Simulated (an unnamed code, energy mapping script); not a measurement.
**Spin model of CsEuO2 from collinear orders**

Aim: the exchange couplings of CsEuO2 from the energies of a few collinear orders, and the ordering temperature that they give.

Method: PBE with U = 6 eV on Eu f, ortho-atomic projectors; plane waves, U on orthogonalised atomic orbitals unless named otherwise, collinear spin, no spin–orbit coupling, in the unnamed code.

This is a report of a sequence of runs, with most program output left out.

### 1. Set-up

It takes space group R-3m (No. 166, trigonal). The conventional cell has a = 3.646 Å, b = 3.646 Å, c = 20.688 Å, α = 90.00°, β = 90.00°, γ = 120.00°. Nearest to Cs lie 6 O at 3.12 Å. Nearest to Eu lie 6 O at 2.40 Å. Nearest to O lie 3 Eu at 2.40 Å and 3 Cs at 3.12 Å. invented: RbGdSe2 (R-3m) with O for Se, Eu for Gd, Cs for Rb. Farther neighbours and most contacts between anions are not listed.

This cell was built for the study (invented: RbGdSe2 (R-3m) with O for Se, Eu for Gd, Cs for Rb), not taken from an experiment; the compound need not form in this structure.

A spin of about 6 μB marks Eu³⁺ (4f⁶), whose orbital moment cancels the spin once spin–orbit coupling acts (J = 0), so a spin-only order is wrong in kind for the real crystal.

The cell was relaxed beforehand in the unnamed code under PBE with U = 6 eV on Eu f, ortho-atomic projectors, from parallel moments.

The U corrects the self-interaction that lets semilocal functionals spread d and f electrons too far. Its value here is typed, not computed.

### 2. Which atoms carry moments

One run in the crystal's own cell, under PBE with U = 5.4 eV on Eu f, ortho-atomic projectors, shows which elements keep a moment. Transition or f elements with 0.3 μB or more enter the spin model; moments induced on other atoms do not.

input.yaml

```yaml
crystal:
  lattice:
    - [1.822830289, 1.052411702, 6.896059996]
    - [-1.822830289, 1.052411702, 6.896059996]
    - [0.0, -2.104822971, 6.896060062]
  atoms:
    - { symbol: Cs, position: [0.0, 0.0, 0.0] }
    - { symbol: Eu, position: [0.5, 0.5, 0.5], spin: 7.0 }
    - { symbol: O, position: [0.222171809, 0.222171809, 0.222171809] }
    - { symbol: O, position: [0.777828191, 0.777828191, 0.777828191] }
magnetization:
  spin_polarized: true
kpoints:
  mp_grid: { grid: [8, 8, 8] }
hamiltonian:
  xc: pbe
  hubbard:
    sites: [{ species: Eu, l: f, u_eff: 5.4 }]
    projectors: ortho-atomic
scf:
  occupations: { method: fermi_dirac, width: 0.05 }
output:
  eigenvalues: true
```

On the command line:

```bash
$ dft run input.yaml --threads 4 --pin off --max-ram 8192MiB --backend cpu --events-out ev --progress --plain --runs-dir out
```

It took 27 s on 4 threads of Arm Neoverse V2, shared host; peak memory 0.61 GiB.

Spin moment in the sphere by atom:

```tsv
atom	spin moment in the sphere (μB)
Cs1	0.00
Eu2	5.95
O3	-0.07
O4	-0.07
```

The run ends ferromagnetic; Eu carries the moments.

### 3. A run to fix the orbital filling

A corrected shell can settle in several orbital fillings. One parallel run, with an occupation width a fifth wider than the orders use, therefore is to supply the occupation matrices. All orders start from them.

input.yaml, as its differences from that of step 2:

```diff
@@ -17,6 +17,6 @@
   hubbard:
-    sites: [{ species: Eu, l: f, u_eff: 5.4 }]
+    sites: [{ species: Eu, l: f, u_eff: 6.0 }]
     projectors: ortho-atomic
 scf:
-  occupations: { method: fermi_dirac, width: 0.05 }
+  occupations: { method: fermi_dirac, width: 0.06 }
 output:
```

The job ended after 31 s (4 threads; peak memory 0.6 GiB; 1.9 min of CPU time).

Numbers from this step:

| Item | Value |
| --- | --- |
| final state | ferromagnetic |
| electrons in the corrected shells | 6.155 e |
| largest moment | 5.937 μB |

### 4. Run 1 (parallel; cell A, 8 atoms)

Each cell gets its own parallel run on the same mesh, so that most of the mesh error cancels in the differences.

input.yaml

```yaml
crystal:
  lattice:
    - [-3.645660578, 0.0, 0.0]
    - [0.0, 6.314469346, -1.32e-07]
    - [1.822830289, -1.052411702, -6.896059996]
  atoms:
    - { symbol: Cs, position: [0.0, 0.0, 0.0] }
    - { symbol: Cs, position: [0.5, 0.5, 0.0] }
    - { symbol: Eu, position: [0.25, 0.75, 0.5], spin: 7.0 }
    - { symbol: Eu, position: [0.75, 0.25, 0.5], spin: 7.0 }
    - { symbol: O, position: [0.666742286, 0.888914096, 0.333484573] }
    - { symbol: O, position: [0.166742286, 0.388914096, 0.333484573] }
    - { symbol: O, position: [0.833257714, 0.611085904, 0.666515427] }
    - { symbol: O, position: [0.333257714, 0.111085904, 0.666515427] }
magnetization:
  spin_polarized: true
kpoints:
  mp_grid: { grid: [7, 4, 7] }
hamiltonian:
  xc: pbe
  hubbard:
    sites:
      - { species: Eu, l: f, u_eff: 6.0 }
      - { site: 2, l: f, u_eff: 6.0, starting_ns: [{ spin: up, occupation_matrix: eu2_major }, { spin: down, occupation_matrix: eu2_minor }] }
      - { site: 3, l: f, u_eff: 6.0, starting_ns: [{ spin: up, occupation_matrix: eu2_major }, { spin: down, occupation_matrix: eu2_minor }] }
    projectors: ortho-atomic
    occupation_matrices:
      eu2_major:
        matrix:
          - [0.556, 0.0, 0.0, 0.0, 0.0, 0.0, -0.451]
          - [0.0, 0.999, 0.0, 0.0, 0.0, 0.0, 0.0]
          - [0.0, 0.0, 0.999, 0.0, 0.0, 0.0, 0.0]
          - [0.0, 0.0, 0.0, 0.999, 0.0, 0.0, 0.0]
          - [0.0, 0.0, 0.0, 0.0, 0.999, 0.0, 0.0]
          - [0.0, 0.0, 0.0, 0.0, 0.0, 0.999, 0.0]
          - [-0.451, 0.0, 0.0, 0.0, 0.0, 0.0, 0.539]
      eu2_minor:
        matrix:
          - [0.009, 0.0, 0.0, 0.0, 0.0, 0.0, 0.011]
          - [0.0, 0.005, 0.0, 0.0, -0.002, 0.0, 0.0]
          - [0.0, 0.0, 0.005, -0.002, 0.0, 0.0, 0.0]
          - [0.0, 0.0, -0.002, 0.011, 0.0, 0.0, 0.0]
          - [0.0, -0.002, 0.0, 0.0, 0.011, 0.0, 0.0]
          - [0.0, 0.0, 0.0, 0.0, 0.0, 0.006, 0.0]
          - [0.011, 0.0, 0.0, 0.0, 0.0, 0.0, 0.015]
scf:
  occupations: { method: fermi_dirac, width: 0.05 }
output:
  eigenvalues: true
  write_density: true
  write_potential: true
  elf: true
  volumetric_format: npy
```

Wall time 46 s (4 threads); peak memory 1.2 GiB; 2.8 min of CPU time.

Spin moment in the sphere by atom:

```tsv
atom	spin moment in the sphere (μB)
Cs1	0.00
Cs2	0.00
Eu3	5.94
Eu4	5.94
O5	-0.06
O6	-0.06
O7	-0.06
O8	-0.06
```

The run ends ferromagnetic.

Spin density in the ab plane at fractional z = 0.000, with atoms of Cs within 0.2 Å of it.

Values in units of 1e-5 e/Å³, 24 rows by 14 columns, each cell a mean:
```
-1.0 -3.4 -6.2 -4.2 -1.2 -0.3 -0.2 -0.1  0.2  0.6 -1.1 -5.3 -5.7 -2.5
-5.1 -5.7 -5.6 -2.9 -1.3 -1.0 -1.0 -1.4 -1.2 -0.3 -0.1 -3.6 -5.9 -5.5
-5.7 -4.8 -3.2 -0.6 -0.4 -1.8 -2.2 -2.8 -2.5 -1.9  0.0 -1.0 -3.8 -5.2
-2.0 -1.0 -1.1  0.7  2.8 -0.9 -3.2 -3.3 -3.0 -1.7  0.1  0.4 -0.6 -1.5
-0.9  1.5  0.5 -1.2  3.6  1.4 -2.9 -2.9 -2.3 -1.2  0.0  0.3 -0.2 -0.9
-1.6  1.7  3.8 -1.5  1.2  3.9 -0.5 -2.1 -1.3 -0.3  0.0  0.1 -0.4 -1.2
-2.9 -1.7  3.2  2.1 -1.7  1.9  1.0 -1.1 -0.7 -0.1  0.2 -0.2 -1.4 -2.1
-3.2 -3.0  0.6  3.1 -0.5 -0.7 -0.6 -1.8 -1.1 -0.2  0.6 -0.4 -2.1 -3.1
-2.9 -2.5 -1.3  0.9 -0.5 -2.6 -4.0 -4.7 -3.7 -2.0  0.3 -0.6 -2.4 -3.0
-1.6 -1.2 -1.1 -1.6 -3.2 -5.6 -6.0 -5.8 -6.0 -5.2 -2.0 -0.1 -1.1 -1.7
-0.3 -0.3 -0.5 -1.9 -5.0 -5.9 -3.2 -1.9 -4.0 -6.2 -4.2 -0.1  0.5 -0.2
 0.0  0.2  0.1 -2.2 -5.4 -4.9 -0.5  1.3 -1.8 -5.6 -4.8 -1.1  0.4  0.2
 0.0  0.2  0.7 -1.4 -5.1 -5.8 -2.3 -1.1 -3.4 -6.1 -4.4 -1.1 -0.3 -0.2
-1.5 -1.2 -0.4 -0.2 -3.4 -5.9 -5.5 -5.1 -5.7 -5.5 -3.1 -1.3 -1.0 -1.0
-2.8 -2.6 -2.0  0.1 -0.9 -3.7 -5.3 -5.7 -4.8 -3.0 -0.7 -0.5 -1.8 -2.0
-3.2 -3.0 -1.9  0.2  0.5 -0.7 -1.6 -2.0 -0.9 -1.1  0.5  2.9 -0.9 -3.2
-2.8 -2.3 -1.3  0.1  0.3 -0.2 -0.9 -1.0  1.5  0.3 -1.4  3.9  1.4 -2.7
-2.2 -1.3 -0.3  0.1  0.1 -0.4 -1.3 -1.7  1.7  3.6 -1.4  1.4  3.9 -0.1
-1.2 -0.7 -0.2  0.2 -0.2 -1.3 -2.2 -2.9 -1.7  3.3  2.3 -1.8  1.9  1.2
-1.9 -1.1 -0.2  0.6 -0.3 -2.1 -3.1 -3.3 -3.0  0.9  3.1 -0.8 -0.7 -0.5
-4.7 -3.8 -2.2  0.4 -0.5 -2.4 -3.0 -2.9 -2.4 -1.1  0.9 -0.6 -2.6 -3.9
-5.8 -6.0 -5.4 -1.8 -0.1 -1.1 -1.7 -1.6 -1.2 -1.2 -1.5 -3.3 -5.6 -6.0
-1.9 -3.9 -6.2 -3.9 -0.2  0.5 -0.2 -0.3 -0.3 -0.5 -1.6 -5.1 -5.9 -3.4
 1.3 -1.7 -5.5 -4.6 -1.3  0.4  0.2  0.0  0.2  0.0 -1.9 -5.5 -4.9 -0.8
```
Columns run along a (3.6 Å), rows up along b (6.3 Å). Atoms in or near the plane, at fractional coordinates: Cs at (0.00, 0.00), Cs at (0.50, 0.50).

ELF in the ab plane at fractional z = 0.000, with atoms of Cs within 0.2 Å of it. It is the smooth field of the valence electrons, not physical close to the nuclei.

Ten even steps from '_' (0.02) to '@' (0.88), each cell a mean:
```
__::##@@@@**..__::%%@@@@**..
++**@@@@@@++..__::##@@@@%%**
@@@@@@@@%%--____..++%%@@@@@@
@@@@@@##==..______..++%%@@@@
%%##**--..__________..==**##
--::..______..::..______..--
______..::++####**==::______
____..==##@@@@@@@@%%**--____
____--%%@@@@@@@@@@@@@@**::__
__::**@@@@@@##**##@@@@@@++..
__::##@@@@**::..--%%@@@@**..
__--%%@@@@++____..**@@@@##::
__::##@@@@**..__::##@@@@**..
__::**@@@@%%**++**@@@@@@++..
__..++%%@@@@@@@@@@@@@@##--__
____..++%%@@@@@@@@@@##==..__
______..--**##%%##++--..____
::..______..----::..______..
##**++::______________--++##
@@@@%%**--________..==##@@@@
@@@@@@@@##--______==##@@@@@@
**##@@@@@@++..__::**@@@@@@##
..--##@@@@**..__::##@@@@**::
__..**@@@@##..__--%%@@@@==__
```
Columns run along a (3.6 Å), rows up along b (6.3 Å). Atoms in or near the plane, at fractional coordinates: Cs at (0.00, 0.00), Cs at (0.50, 0.50).

### 5. Compensated +− start in cell A (8 atoms)

This order reverses 4 of the 6 neighbours at 3.65 Å, 4 of the 6 neighbours at 6.31 Å and 2 of the 6 neighbours at 7.21 Å, counted for an average magnetic atom.

input.yaml, as its differences from that of step 4:

```diff
@@ -9,3 +9,3 @@
     - { symbol: Eu, position: [0.25, 0.75, 0.5], spin: 7.0 }
-    - { symbol: Eu, position: [0.75, 0.25, 0.5], spin: 7.0 }
+    - { symbol: Eu, position: [0.75, 0.25, 0.5], spin: -7.0 }
     - { symbol: O, position: [0.666742286, 0.888914096, 0.333484573] }
@@ -24,3 +24,3 @@
       - { site: 2, l: f, u_eff: 6.0, starting_ns: [{ spin: up, occupation_matrix: eu2_major }, { spin: down, occupation_matrix: eu2_minor }] }
-      - { site: 3, l: f, u_eff: 6.0, starting_ns: [{ spin: up, occupation_matrix: eu2_major }, { spin: down, occupation_matrix: eu2_minor }] }
+      - { site: 3, l: f, u_eff: 6.0, starting_ns: [{ spin: up, occupation_matrix: eu2_minor }, { spin: down, occupation_matrix: eu2_major }] }
     projectors: ortho-atomic
```

The job ended after 44 s (4 threads; peak memory 1.2 GiB; 2.8 min of CPU time).

Spin moment in the sphere by atom:

```tsv
atom	spin moment in the sphere (μB)
Cs1	0.00
Cs2	0.00
Eu3	5.93
Eu4	-5.93
O5	-0.02
O6	0.02
O7	-0.02
O8	0.02
```

The run ends antiferromagnetic, 1.60 meV a magnetic atom above the parallel order of its cell.

Spin density in the ab plane at fractional z = 0.000, with atoms of Cs within 0.2 Å of it.

Ten even steps from '_' (-1.43 × 1e-4 e/Å³) to '@' (1.43 × 1e-4 e/Å³), each cell a mean:
```
%%%%@@%%**++====++++**%%@@%%
%%@@@@%%**++======**##@@@@%%
==++####**========++**##**++
__..--++**==--------====--..
__::----**++------======::..
::--++--==++--::----====--::
----++++----::....--======--
----++**==--..__..--====----
======****++--::--++**++----
====++##@@@@%%##%%@@%%##**==
====++##@@@@@@%%@@@@%%**++==
====++++++++++++++++++++++==
++====--..__......__..--==++
++++--::____....______--==++
++++==::::--++++==::::--++++
******++++**%%@@%%**==--++**
****++++++##%%@@##****--==**
##****++++**####**==**++==**
%%%%**++++++******====****##
@@%%**++++********==--++##%%
##**==--==****++++==----==**
::..__..::--++++++==::____..
..____..--==++++++==::______
============++++++==========
```
Columns run along a (3.6 Å), rows up along b (6.3 Å). Atoms in or near the plane, at fractional coordinates: Cs at (0.00, 0.00), Cs at (0.50, 0.50).

ELF in the ab plane at fractional z = 0.000, with atoms of Cs within 0.2 Å of it. It is the smooth field of the valence electrons, not physical close to the nuclei.

Ten even steps from '_' (0.02) to '@' (0.88), each cell a mean:
```
__::##@@@@**..__::%%@@@@**..
++**@@@@@@++..__::##@@@@%%**
@@@@@@@@%%--____..++%%@@@@@@
@@@@@@##==..______..++%%@@@@
%%##**--..__________..==**##
--::..______..::..______..--
______..::++####**==::______
____..==##@@@@@@@@%%**--____
____--%%@@@@@@@@@@@@@@**::__
__::**@@@@@@##**##@@@@@@++..
__::##@@@@**::..--%%@@@@**..
__--%%@@@@++____..**@@@@##::
__::##@@@@**..__::##@@@@**..
__::**@@@@%%**++**@@@@@@++..
__..++%%@@@@@@@@@@@@@@##--__
____..++%%@@@@@@@@@@##==..__
______..--**##%%##++--..____
::..______..----::..______..
##**++::______________--++##
@@@@%%**--________..==##@@@@
@@@@@@@@##--______==##@@@@@@
**##@@@@@@++..__::**@@@@@@##
..--##@@@@**..__::##@@@@**::
__..**@@@@##..__--%%@@@@==__
```
Columns run along a (3.6 Å), rows up along b (6.3 Å). Atoms in or near the plane, at fractional coordinates: Cs at (0.00, 0.00), Cs at (0.50, 0.50).

### 6. Order 3: parallel, cell B of 12 atoms

A new cell needs its own zero of energy.

input.yaml

```yaml
crystal:
  lattice:
    - [1.822830289, -3.157234673, 6.6e-08]
    - [-1.822830289, -1.052411702, -6.896059996]
    - [7.291321156, 6.314469346, -1.32e-07]
  atoms:
    - { symbol: Cs, position: [0.0, 0.0, 0.0] }
    - { symbol: Cs, position: [0.666666667, 0.0, 0.333333333] }
    - { symbol: Cs, position: [0.333333333, 0.0, 0.666666667] }
    - { symbol: Eu, position: [0.833333333, 0.5, 0.666666667], spin: 7.0 }
    - { symbol: Eu, position: [0.5, 0.5, 0.0], spin: 7.0 }
    - { symbol: Eu, position: [0.166666667, 0.5, 0.333333333], spin: 7.0 }
    - { symbol: O, position: [0.92594273, 0.333484573, 0.851885461] }
    - { symbol: O, position: [0.592609397, 0.333484573, 0.185218794] }
    - { symbol: O, position: [0.259276064, 0.333484573, 0.518552127] }
    - { symbol: O, position: [0.740723936, 0.666515427, 0.481447873] }
    - { symbol: O, position: [0.407390603, 0.666515427, 0.814781206] }
    - { symbol: O, position: [0.07405727, 0.666515427, 0.148114539] }
magnetization:
  spin_polarized: true
kpoints:
  mp_grid: { grid: [7, 4, 7] }
hamiltonian:
  xc: pbe
  hubbard:
    sites:
      - { species: Eu, l: f, u_eff: 6.0 }
      - { site: 3, l: f, u_eff: 6.0, starting_ns: [{ spin: up, occupation_matrix: eu2_major }, { spin: down, occupation_matrix: eu2_minor }] }
      - { site: 4, l: f, u_eff: 6.0, starting_ns: [{ spin: up, occupation_matrix: eu2_major }, { spin: down, occupation_matrix: eu2_minor }] }
      - { site: 5, l: f, u_eff: 6.0, starting_ns: [{ spin: up, occupation_matrix: eu2_major }, { spin: down, occupation_matrix: eu2_minor }] }
    projectors: ortho-atomic
    occupation_matrices:
      eu2_major:
        matrix:
          - [0.556, 0.0, 0.0, 0.0, 0.0, 0.0, -0.451]
          - [0.0, 0.999, 0.0, 0.0, 0.0, 0.0, 0.0]
          - [0.0, 0.0, 0.999, 0.0, 0.0, 0.0, 0.0]
          - [0.0, 0.0, 0.0, 0.999, 0.0, 0.0, 0.0]
          - [0.0, 0.0, 0.0, 0.0, 0.999, 0.0, 0.0]
          - [0.0, 0.0, 0.0, 0.0, 0.0, 0.999, 0.0]
          - [-0.451, 0.0, 0.0, 0.0, 0.0, 0.0, 0.539]
      eu2_minor:
        matrix:
          - [0.009, 0.0, 0.0, 0.0, 0.0, 0.0, 0.011]
          - [0.0, 0.005, 0.0, 0.0, -0.002, 0.0, 0.0]
          - [0.0, 0.0, 0.005, -0.002, 0.0, 0.0, 0.0]
          - [0.0, 0.0, -0.002, 0.011, 0.0, 0.0, 0.0]
          - [0.0, -0.002, 0.0, 0.0, 0.011, 0.0, 0.0]
          - [0.0, 0.0, 0.0, 0.0, 0.0, 0.006, 0.0]
          - [0.011, 0.0, 0.0, 0.0, 0.0, 0.0, 0.015]
scf:
  occupations: { method: fermi_dirac, width: 0.05 }
output:
  eigenvalues: true
```

Run time: 100 s. Hardware: 4 threads; peak memory 2.2 GiB; 6.3 min of CPU time.

The run ends ferromagnetic. For each magnetic atom its energy differs from the parallel run of the first cell by -0.02 meV, an error that one common reference would have brought in.

### 7. Run 4 (uncompensated ++−; cell B, 12 atoms)

This order reverses 2.67 of the 6 neighbours at 3.65 Å, 4 of the 6 neighbours at 6.31 Å and 2.67 of the 6 neighbours at 7.21 Å, counted for an average magnetic atom.

input.yaml, as its differences from that of step 6:

```diff
@@ -11,3 +11,3 @@
     - { symbol: Eu, position: [0.5, 0.5, 0.0], spin: 7.0 }
-    - { symbol: Eu, position: [0.166666667, 0.5, 0.333333333], spin: 7.0 }
+    - { symbol: Eu, position: [0.166666667, 0.5, 0.333333333], spin: -7.0 }
     - { symbol: O, position: [0.92594273, 0.333484573, 0.851885461] }
@@ -29,3 +29,3 @@
       - { site: 4, l: f, u_eff: 6.0, starting_ns: [{ spin: up, occupation_matrix: eu2_major }, { spin: down, occupation_matrix: eu2_minor }] }
-      - { site: 5, l: f, u_eff: 6.0, starting_ns: [{ spin: up, occupation_matrix: eu2_major }, { spin: down, occupation_matrix: eu2_minor }] }
+      - { site: 5, l: f, u_eff: 6.0, starting_ns: [{ spin: up, occupation_matrix: eu2_minor }, { spin: down, occupation_matrix: eu2_major }] }
     projectors: ortho-atomic
```

Elapsed: 81 s, on 4 threads; peak memory 2.2 GiB; 5.3 min of CPU time.

The run ends ferrimagnetic, 1.09 meV a magnetic atom above the parallel order of its cell.

(Part 1 of 2 ends here.)

[Logs and program files are shortened in this print: banners, set-up blocks, solver, clock and traceback lines can be left out without a mark of their own.]

[Logs are printed without paths, hosts, clocks, repeated set-up lines and the standing remarks that a program may print on its own settings, such as how far it seeks lower states.]

[Hosts, paths, dates, database ids (printed as entryN), source tags and the programs' standing remarks are cut or masked in the printed files.]

[Where a cell is said to come from a database of computed structures, the database is the Materials Project.]
